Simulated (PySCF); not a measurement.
Gas-phase reaction: Te(CH₃)₂ + 2 C₂H₆ → H₂Te + 2 C₃H₈

Energies from PySCF (xtb for GFN2), thermal terms from the rigid-rotor harmonic-oscillator model, ideal gas at 1 bar. † marks an energy on the PBE0/def2-TZVP geometry and frequencies; other levels use their own. MP2 freezes the core. All species are closed-shell singlets. Te: scalar-relativistic def2 core potential, no spin-orbit coupling. MP2 isn't extrapolated to the basis-set limit; its ΔH°(298 K) is -28.8 kJ in def2-SVP and 8.2 kJ in def2-TZVPP. The harmonic model lacks anharmonicity and excited electronic states, which grow with temperature; levels with a mode under 35 cm⁻¹ are left out. Internal rotation in C₂H₆, C₃H₈ is treated as a harmonic vibration of one conformer, which makes the entropy rough. Soft modes under 120 cm⁻¹ make the harmonic entropy rough for Te(CH₃)₂.

```tsv
level	ΔE electronic, kJ	ΔH°(298 K), kJ	ΔS°(298 K), J/K	ΔG°(1600 K), kJ
BLYP/def2-TZVP†	20	9	-5	17
GFN2-xTB	-61	-74	-6	-64
HF/def2-TZVP†	1	-10	-5	-1
M06-2X/def2-TZVP†	17	6	-5	14
MP2/def2-SVP†	-18	-29	-5	-20
MP2/def2-TZVPP†	19	8	-5	17
r2SCAN/def2-TZVP†	13	1	-5	10
LDA/def2-TZVP†	-7	-18	-5	-10
ωB97M-V/def2-TZVP†	8	-3	-5	5
ωB97X-V/def2-TZVP†	6	-5	-5	4
```
ΔH° is lowest at GFN2-xTB and highest at BLYP/def2-TZVP†. No reference value is set beside these.
